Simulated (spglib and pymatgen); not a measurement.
Space group P6₃ (No. 173); a = b = 10.261 Å, c = 5.895 Å, α = β = 90.00°, γ = 120.00°

| atom | site | symmetry | x | y | z |
|---|---|---|---|---|---|
| La | 6c | 1 | 0.3683 | 0.2391 | 0.2387 |
| Al | 2b | 3.. | 0.3333 | 0.6667 | 0.1566 |
| Ni | 2a | 3.. | 0.0000 | 0.0000 | 0.4995 |
| S | 6c | 1 | 0.0766 | 0.2203 | 0.2488 |
| S | 6c | 1 | 0.1030 | 0.5890 | 0.0103 |
| S | 2b | 3.. | 0.6667 | 0.3333 | 0.0325 |

Which reflections appear in the electron diffraction pattern down [112]?

one of each Friedel pair, out to 0.53 1/Å (kinematic intensities, thin crystal, no double diffraction; above 0.5 % of the strongest):

```
hkl      g (1/Å)  d (Å)  I (%)
-------  -------  -----  -----
1 -1 0     0.113  8.887     11
2 -2 0     0.225  4.443     18
1 1 -1     0.258  3.870     47
2 0 -1     0.282  3.548    100
0 2 -1     0.282  3.548    100
3 -1 -1    0.343  2.918     32
1 -3 1     0.343  2.918     22
4 -2 -1    0.425  2.352    7.4
2 -4 1     0.425  2.352    7.4
4 -4 0     0.450  2.222     25
2 2 -2     0.517  1.935    7.5
5 -3 -1    0.519  1.927     16
3 -5 1     0.519  1.927     13
3 1 -2     0.529  1.891     59
1 3 -2     0.529  1.891    1.8
```

Coordinates from mp-1191776 of the Materials Project (computed, not measured). (spglib and pymatgen; tolerance 0.01 Å.)
